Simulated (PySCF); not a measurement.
Gas-phase reaction: 2 In(CH₃)₂NH₂ + C₄H₈ (cis-2-butene) + 2 NH₃ = 2 In(CH₃)₃.NH₃ + 2 CH₂NH

Method: PySCF energies plus ideal-gas RRHO corrections (1 bar). † marks an energy on the PBE0/def2-TZVP geometry and frequencies; other levels use their own. MP2 and CCSD(T) freeze the core. All species are closed-shell singlets. B3LYP is the form with VWN-RPA correlation. In: scalar-relativistic def2 core potential, no spin-orbit coupling. Adducts (In(CH₃)₃.NH₃) have no counterpoise correction, and HF, PBE, BLYP, B3LYP and PBE0 lack dispersion. In(CH₃)₂NH₂, In(CH₃)₃.NH₃, CH₂NH: computed as isolated molecules; such fragments, hydroxides, amides, oligomers or adducts are transient or little studied in the gas. MP2 isn't extrapolated to the basis-set limit. CCSD(T) isn't extrapolated to the basis-set limit.

```
level               ΔH°(298 K), kJ
------------------  --------------
B3LYP/def2-TZVP†                 …
BLYP/def2-TZVP†                107
CCSD(T)/def2-SVP†               39
M06-2X/def2-TZVP†                …
MP2/def2-SVP†                   57
MP2/def2-TZVPP†                  …
PBE/def2-TZVP†                 113
PBE0/def2-SVP†                  80
PBE0/def2-TZVP                 117
r2SCAN/def2-TZVP†                …
ωB97M-V/def2-TZVP†              89
```

Some entries are withheld; supply them.


- B3LYP/def2-TZVP†, ΔH°(298 K), kJ: 110
- M06-2X/def2-TZVP†, ΔH°(298 K), kJ: 96
- MP2/def2-TZVPP†, ΔH°(298 K), kJ: 101
- r2SCAN/def2-TZVP†, ΔH°(298 K), kJ: 105
